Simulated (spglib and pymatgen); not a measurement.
```
CELL_PARAMETERS angstrom
      0.00000     5.20202     5.20202
      5.20202     0.00000     5.20202
      5.20202     5.20202     0.00000
ATOMIC_POSITIONS crystal
  Co 0.00000 0.00000 0.34252
  Co 0.00000 0.00000 0.65748
  Co 0.34252 0.65748 0.00000
  Co 0.65748 0.34252 0.00000
  Co 0.34252 0.00000 0.00000
  Co 0.65748 0.00000 0.00000
  Co 0.00000 0.34252 0.65748
  Co 0.00000 0.65748 0.34252
  Co 0.00000 0.34252 0.00000
  Co 0.00000 0.65748 0.00000
  Co 0.65748 0.00000 0.34252
  Co 0.34252 0.00000 0.65748
  Co 0.61769 0.61769 0.14693
  Co 0.38231 0.38231 0.85307
  Co 0.38231 0.85307 0.38231
  Co 0.61769 0.14693 0.61769
  Co 0.61769 0.61769 0.61769
  Co 0.38231 0.38231 0.38231
  Co 0.85307 0.38231 0.38231
  Co 0.14693 0.61769 0.61769
  Co 0.00000 0.00000 0.00000
  B  0.27509 0.27509 0.72491
  B  0.72491 0.72491 0.27509
  B  0.72491 0.27509 0.27509
  B  0.27509 0.72491 0.72491
  B  0.27509 0.72491 0.27509
  B  0.72491 0.27509 0.72491
  W  0.75000 0.75000 0.75000
  W  0.25000 0.25000 0.25000
```

Question: Convert this structure to an XYZ file.

Answer: 
```xyz
29
Lattice="0.0000 5.2020 5.2020 5.2020 0.0000 5.2020 5.2020 5.2020 0.0000" Properties=species:S:1:pos:R:3 pbc="T T T"
Co     1.7818     1.7818     0.0000
Co     3.4202     3.4202     0.0000
Co     3.4202     1.7818     5.2020
Co     1.7818     3.4202     5.2020
Co     0.0000     1.7818     1.7818
Co     0.0000     3.4202     3.4202
Co     5.2020     3.4202     1.7818
Co     5.2020     1.7818     3.4202
Co     1.7818     0.0000     1.7818
Co     3.4202     0.0000     3.4202
Co     1.7818     5.2020     3.4202
Co     3.4202     5.2020     1.7818
Co     3.9776     3.9776     6.4265
Co     6.4265     6.4265     3.9776
Co     6.4265     3.9776     6.4265
Co     3.9776     6.4265     3.9776
Co     6.4265     6.4265     6.4265
Co     3.9776     3.9776     3.9776
Co     3.9776     6.4265     6.4265
Co     6.4265     3.9776     3.9776
Co     0.0000     0.0000     0.0000
B      5.2020     5.2020     2.8621
B      5.2020     5.2020     7.5420
B      2.8621     5.2020     5.2020
B      7.5420     5.2020     5.2020
B      5.2020     2.8621     5.2020
B      5.2020     7.5420     5.2020
W      7.8030     7.8030     7.8030
W      2.6010     2.6010     2.6010
```

Structure: Materials Project mp-672221, relaxed with DFT. Worked out with spglib and pymatgen to 0.01 Å.
